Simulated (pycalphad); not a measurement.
An equivalent pycalphad script:

```python
from pycalphad import Database, equilibrium, calculate, variables as v
import numpy as np
db = Database('COST507.tdb')
comps = ['ZN', 'AL', 'VA']
phases = ['FCC_A1', 'HCP_ZN', 'LIQUID']
eq = equilibrium(db, comps, phases, {v.X('AL'): 0.003, v.T: np.arange(850, 299, -10), v.P: 101325, v.N: 1}, output=['HM', 'SM'])
```

Computed with pycalphad from the COST 507 light-alloy database (1999), at 1 atm. The data set is of 1999 and partly superseded. Amounts are mole fractions of atoms. Diffusion is slow at the low end, where real alloys seldom reach equilibrium.

Results at three of the temperatures:

```
T = 760.00 K, P = 101325 Pa, N = 1 mol of atoms
G = -39061 J/mol, H = 20270 J/mol, S = 78.07 J/(mol K)  (SER reference)
chemical potentials (J/mol): Zn -39013, Al -54856
phase             fraction      x(Zn)      x(Al)
LIQUID              1.0000     0.9970     0.0030
```

```
T = 740.00 K, P = 101325 Pa, N = 1 mol of atoms
G = -37508 J/mol, H = 19642 J/mol, S = 77.23 J/(mol K)  (SER reference)
chemical potentials (J/mol): Zn -37463, Al -52527
phase             fraction      x(Zn)      x(Al)
LIQUID              1.0000     0.9970     0.0030
```

```
T = 680.00 K, P = 101325 Pa, N = 1 mol of atoms
G = -33066 J/mol, H = 10492 J/mol, S = 64.06 J/(mol K)  (SER reference)
chemical potentials (J/mol): Zn -33048, Al -39116
phase             fraction      x(Zn)      x(Al)
HCP_ZN              1.0000     0.9970     0.0030
```

Changes of the phase set, refined by bisection:

```tsv
T (K)	phases above	phases below
691.6	liquid	hcp (Zn) + liquid
689.1	hcp (Zn) + liquid	hcp (Zn)
423.2	hcp (Zn)	fcc + hcp (Zn)
```

HCP_ZN is hcp (Zn).
